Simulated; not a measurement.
Unnamed-code run on Re (P-3m1, 2 atoms in the cell): self-consistent single point.

Method of the run: PBE (plane waves, PAW; the unnamed code).

```yaml
crystal:
  lattice:
    - [1.37310, -2.37828, 0.00000]
    - [1.37310, 2.37828, 0.00000]
    - [0.00000, 0.00000, 4.43770]
  atoms:
    - { symbol: Re, position: [0.33333, 0.66667, 0.26127] }
    - { symbol: Re, position: [0.66667, 0.33333, 0.75000] }
```

Reference input (self-consistent single point, DFT, PBE, plane waves, default PAW files): basis.ecutwfc = 30.9 Ry; kpoints.mp_grid.grid = 14 14 8; hamiltonian.xc = pbe; hamiltonian.pseudopotentials = {kind: paw} (the program's default PAW files); scf.occupations.method = gaussian; scf.occupations.width = 0.0073 Ry. This run's input differs from it in these lines:

Input for the unnamed code:
```diff
@@ -10,3 +10,3 @@
 basis:
-  ecutwfc: 30.9 Ry
+  ecutwfc: 46.3 Ry
 kpoints:
```

Output (repeated stretches shortened):

```
SCF iter   1: F=—  HF=-21736.124455 eV  |F-HF|=—  |Δ(HF+E_count)|=         —  Δρ=8.72e-3  dr2=8.85e-3  ethr=1.77e-3  ⟨swp⟩=5.3  Hψ=14510  notcnv=0
all-band conjugate gradients solve this SCF's bands
preconditioner: auto → none
SCF iter   2: F=—  HF=-21736.126291 eV  |F-HF|=—  |Δ(HF+E_count)|=   1.84e-3  Δρ=5.15e-3  dr2=3.33e-3  ethr=2.95e-5  ⟨swp⟩=1.3  Hψ=4738  notcnv=0
SCF iter   3: F=—  HF=-21736.127058 eV  |F-HF|=—  |Δ(HF+E_count)|=   7.68e-4  Δρ=3.04e-4  dr2=1.93e-5  ethr=1.11e-5  ⟨swp⟩=2.0  Hψ=4327  notcnv=0
SCF iter   4: F=—  HF=-21736.127063 eV  |F-HF|=—  |Δ(HF+E_count)|=   4.35e-6  Δρ=1.63e-4  dr2=2.72e-5  ethr=6.43e-8  ⟨swp⟩=2.0  Hψ=5393  notcnv=0
SCF iter   5: F=—  HF=-21736.127056 eV  |F-HF|=—  |Δ(HF+E_count)|=   6.57e-6  Δρ=4.19e-5  dr2=1.13e-6  ethr=6.43e-8  ⟨swp⟩=2.0  Hψ=4594  notcnv=0
SCF iter   6: F=-21736.127056 eV  HF=-21736.127056 eV  |F-HF|=4.92e-9  |Δ(HF+E_count)|=   2.80e-7  Δρ=7.16e-6  dr2=1.09e-8  ethr=3.33e-10  ⟨swp⟩=3.3  Hψ=13030  notcnv=0
SCF 1 converged in 6 iterations: F = -21736.127056 eV  dr2 = 1.09e-8
Free energy (F): -21736.127056 eV
Internal energy: -21736.121026 eV  (E = F + TS)
E sigma→0 (E₀):  -21736.124041 eV
Entropy (-TS):   -0.006030 eV (-3.015 meV/atom)
Fermi energy:    24.378470 eV
--- Forces (eV/Å), atoms counted from 1 ---
  atom   1  Re    -0.00000000     0.00000000    -0.26327582
  atom   2  Re     0.00000000    -0.00000000     0.26327582
--- Stress (GPa, compression-positive) ---
       12.361361       0.000000       0.000000
        0.000000      12.361361       0.000000
        0.000000       0.000000      13.364057
  P = ⅓ Tr σ = 12.6956 GPa (126.956 kbar)
  The stress holds the Pulay correction. Without it, at fixed plane waves, as pw.x and ABINIT print it: P = 12.6832 GPa
```

The run converged in 6 iterations. Against the reference run the free energy goes down by 3.4 meV/atom, the pressure moves little (12.72 to 12.70 GPa) and the largest force moves little (0.264 to 0.263 eV/Å).

The starting cell has typed, rounded lattice constants, without a prior relaxation at this level. Its lattice was rescaled by up to half a per cent. One atom was moved a little off its site on purpose. Spin polarisation is off. The unnamed code's pressure includes its estimate of the finite-basis (Pulay) stress.
